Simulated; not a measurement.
Sensitivity of a calculation on a (100) slab of Zr (cut from a parent of space group no. 194; 12 atoms in the cell) to its settings

```yaml
crystal:
  lattice:
    - [3.18723, 0.00000, 0.00000]
    - [0.00000, 10.25493, 0.00000]
    - [0.00000, 0.00000, 21.43500]
  atoms:
    - { symbol: Zr, position: [0.74537, 0.00000, 0.41329] }
    - { symbol: Zr, position: [0.74537, 0.50000, 0.41329] }
    - { symbol: Zr, position: [0.74537, 0.25000, 0.32657] }
    - { symbol: Zr, position: [0.24537, 0.75000, 0.36993] }
    - { symbol: Zr, position: [0.24537, 0.00000, 0.54336] }
    - { symbol: Zr, position: [0.24537, 0.50000, 0.54336] }
    - { symbol: Zr, position: [0.24537, 0.25000, 0.45664] }
    - { symbol: Zr, position: [0.74537, 0.75000, 0.50000] }
    - { symbol: Zr, position: [0.74537, 0.00000, 0.67343] }
    - { symbol: Zr, position: [0.74537, 0.50000, 0.67343] }
    - { symbol: Zr, position: [0.74537, 0.25000, 0.58671] }
    - { symbol: Zr, position: [0.24537, 0.75000, 0.63007] }
```

Base run A: the program with PBE, PAW files, self-consistent single point.

Its settings: basis.ecutwfc = 420 eV; kpoints.mp_grid.grid = 10 4 1; hamiltonian.xc = pbe; hamiltonian.pseudopotentials = {kind: paw} (the program's default PAW files); scf.occupations.method = fermi_dirac; scf.occupations.width = 0.1 eV; efield.axis = 3; efield.dipole_correction = true.

The starting cell was generated: these elements placed on a structure prototype, without a prior relaxation; it need not be a known phase or ordering of this composition. The slab is cut from that crystal, and its faces are unrelaxed. Its lattice was rescaled in the plane by a random factor within 2.5 % of one. In the base run, forces exceed 1 eV/Å.

ΔF is the free energy per atom less that of run A. 

Run A gave: largest force (eV/Å) 1.098; k-points 18; valence electrons 144; rough core time (s) 60.

Runs:
- B: 1 x 2 x 1 supercell, mesh divided to match; kpoints.mp_grid.grid: 10 4 1 → 10 2 1
- C: scf.occupations.width: 0.1 eV → 0.01 eV
- D: scf.occupations.method: fermi_dirac → methfessel_paxton
- E: kpoints.mp_grid.grid: 10 4 1 → 8 3 1
- F: crystal.symmetry.detect: default → false
- G: scf.algorithm: default → direct_min
- H: scf.mixing.algorithm: default (the program chose MSR1) → anderson; scf.mixing.ndim: default → 3
- I: scf.mixing.preconditioner: default (the program chose LDOS) → local_kerker

### Question
What does run C change against A?

### Answer
The free energy rises by 28.5 meV/atom and the largest force goes from 1.098 to 1.114 eV/Å.

```tsv
run	ΔF (meV/atom)	largest force (eV/Å)	k-points	valence electrons	rough core time (s)
A	0.00	1.098	18	144	60
B	0.00	1.098	12	288	200
C	28.5	1.114	18	144	60
D	28.9	1.111	18	144	50
E	-0.63	1.091	10	144	30
F	0.00	1.098	22	144	60
G	0.00	1.097	18	144	400
H	0.00	1.097	18	144	60
I	0.00	1.098	18	144	100
```

Keys are those of the program.
